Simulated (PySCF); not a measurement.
## A small calculation by hand: refractive index and permittivity of the vapour

Al(Cl)(H)(SH) (AlClH₂S), SMILES [SH][AlH][Cl].

Geometry optimised at PBE0-D3(BJ)/def2-TZVP. One conformer was computed; it need not be the lowest.

CAM-B3LYP/def2-TZVPD (PySCF) gives a mean static polarisability of 61.7 bohr³ and a dipole moment of 0.34 D. Take an ideal gas at 298.15 K and 1 bar, whether or not the substance is that volatile.

### Question
Work out n − 1 in the optical limit and the static ε − 1.

### Answer

Polarisability volume α' = 61.7 × 0.148185 = 9.14 Å³. Number density N = p/kT = 2.43e-5 Å⁻³.
Dilute limit of Lorentz–Lorenz: n − 1 = 2π N α' = 0.0014.
Orientation term of Debye: μ²/(3kT) = 8.098 Å³ × μ²(D²) = 0.94 Å³.
ε − 1 = 4π N (α' + μ²/3kT) = 0.0031. Orientation of the dipole supplies 9 % of the static response; it can't follow optical fields. Vibrational polarisation and dispersion are left out.
